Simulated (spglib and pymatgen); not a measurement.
```cif
data_Ir4O8
_chemical_formula_sum 'Ir4 O8'
_space_group_name_H-M_alt 'Pa-3'
_space_group_IT_number 205
_space_group_name_Hall '-P 2ac 2ab 3'
_cell_length_a 4.90337
_cell_length_b 4.90337
_cell_length_c 4.90337
_cell_angle_alpha 90.000
_cell_angle_beta 90.000
_cell_angle_gamma 90.000
loop_
_atom_site_label
_atom_site_type_symbol
_atom_site_symmetry_multiplicity
_atom_site_Wyckoff_symbol
_atom_site_fract_x
_atom_site_fract_y
_atom_site_fract_z
_atom_site_occupancy
Ir1 Ir 4 a 0.00000 0.00000 0.00000 1
O1 O 8 c 0.34987 0.34987 0.34987 1
```

**Question.** Which lines does a powder of this crystal give with Cu Kα radiation (λ = 1.54184 Å)?

**Answer.** Simulated powder pattern, Cu Kα, λ = 1.54184 Å (kinematic, ideal powder, no thermal factors, no anomalous dispersion; the 30 strongest lines at most, above 1 %, up to 2θ = 90°):

```json
[
 {"2θ (°)": "31.60", "d (Å)": "2.831", "I/Imax (%)": "100", "hkl": "(111)"},
 {"2θ (°)": "36.65", "d (Å)": "2.452", "I/Imax (%)": "49", "hkl": "(200)"},
 {"2θ (°)": "41.17", "d (Å)": "2.193", "I/Imax (%)": "1.3", "hkl": "(210)"},
 {"2θ (°)": "52.81", "d (Å)": "1.734", "I/Imax (%)": "41", "hkl": "(220)"},
 {"2θ (°)": "62.86", "d (Å)": "1.478", "I/Imax (%)": "51", "hkl": "(311)"},
 {"2θ (°)": "66.00", "d (Å)": "1.415", "I/Imax (%)": "14", "hkl": "(222)"},
 {"2θ (°)": "77.94", "d (Å)": "1.226", "I/Imax (%)": "5.4", "hkl": "(400)"},
 {"2θ (°)": "86.52", "d (Å)": "1.125", "I/Imax (%)": "18", "hkl": "(331)"},
 {"2θ (°)": "89.36", "d (Å)": "1.096", "I/Imax (%)": "21", "hkl": "(420)+(402)"}
]
```

Coordinates from mp-1095353 of the Materials Project (computed, not measured). Worked out with spglib and pymatgen to 0.01 Å.
